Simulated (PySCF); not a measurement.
Gas-phase reaction: 2 GeH₃ + 2 GeCl₂ = 4 GeHCl + H₂

Computed with PySCF and rigid-rotor harmonic-oscillator thermochemistry at 1 bar. † marks an energy on the PBE0/def2-TZVP geometry and frequencies; other levels use their own. CCSD(T) freezes the core. 6-31G* has spherical d functions here. Open shells (unrestricted): GeH₃ (multiplicity 2); the rest are closed-shell singlets. B3LYP is the form with VWN-RPA correlation. Ge: all electrons, no relativistic terms. GeH₃, GeHCl: computed as isolated molecules; such fragments, hydroxides, amides, oligomers or adducts are transient or little studied in the gas. CCSD(T) isn't extrapolated to the basis-set limit.

ωB97M-V/def2-TZVP† gives ΔH°(298 K) = 88 kJ.

Question: What do CCSD(T)/def2-TZVPP†, B3LYP/6-31G*, LDA/def2-TZVP† give?

Answer: CCSD(T)/def2-TZVPP†: 108 kJ; B3LYP/6-31G*: 69 kJ; LDA/def2-TZVP†: 136 kJ. For scale, ΔH°(298 K) is 88 kJ at this level, 100 kJ at ωB97X-V/def2-TZVP†, and runs from -127 to 147 kJ over the 20 levels computed.
